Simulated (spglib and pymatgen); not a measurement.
An unreduced description of a crystal follows.

```cif
data_Al2N6Si2Sr2
_chemical_formula_sum 'Al2 N6 Si2 Sr2'
_space_group_name_H-M_alt 'P 1'
_space_group_IT_number 1
_cell_length_a 7.79016
_cell_length_b 5.19755
_cell_length_c 5.75487
_cell_angle_alpha 90.000
_cell_angle_beta 67.890
_cell_angle_gamma 48.149
loop_
_space_group_symop_operation_xyz
  'x, y, z'
loop_
_atom_site_label
_atom_site_type_symbol
_atom_site_fract_x
_atom_site_fract_y
_atom_site_fract_z
_atom_site_occupancy
Al1 Al 0.53164 0.27514 0.43802 1
Al2 Al 0.48096 0.82582 0.14134 1
N1 N 0.62469 0.83347 0.33651 1
N2 N 0.72535 0.59863 0.77236 1
N3 N 0.14569 0.33503 0.25328 1
N4 N 0.38791 0.57025 0.24285 1
N5 N 0.28725 0.53673 0.80700 1
N6 N 0.86691 0.11381 0.32608 1
Si1 Si 0.83672 0.47495 0.43213 1
Si2 Si 0.17588 0.63579 0.14723 1
Sr1 Sr 0.81912 0.00608 0.78825 1
Sr2 Sr 0.19348 0.13172 0.79111 1
```

Q: Determine the space group and list the independent atoms.

A: Monoclinic, point group 2, Pearson symbol mP12; the primitive cell holds 12 atoms. Sites, in one of the equivalent choices of origin:

Space group P2₁ (No. 4); a = 5.748 Å, b = 5.198 Å, c = 5.755 Å, α = 90.00°, β = 119.41°, γ = 90.00°

```json
[
 {"atom": "Sr", "site": "2a", "symmetry": "1", "x": "0.3128", "y": "0.4911", "z": "0.3114"},
 {"atom": "Al", "site": "2a", "symmetry": "1", "x": "0.0253", "y": "0.4727", "z": "0.6737"},
 {"atom": "Si", "site": "2a", "symmetry": "1", "x": "0.6696", "y": "0.4775", "z": "0.0271"},
 {"atom": "N", "site": "2a", "symmetry": "1", "x": "0.2190", "y": "0.9899", "z": "0.2017"},
 {"atom": "N", "site": "2a", "symmetry": "1", "x": "0.1184", "y": "0.1240", "z": "0.6652"},
 {"atom": "N", "site": "2a", "symmetry": "1", "x": "0.6394", "y": "0.1466", "z": "0.1030"}
]
```

The structure is the DFT-relaxed one (GGA, GGA+U or r2SCAN) of Materials Project entry mp-1218396. By spglib and pymatgen, symprec 0.01 Å.
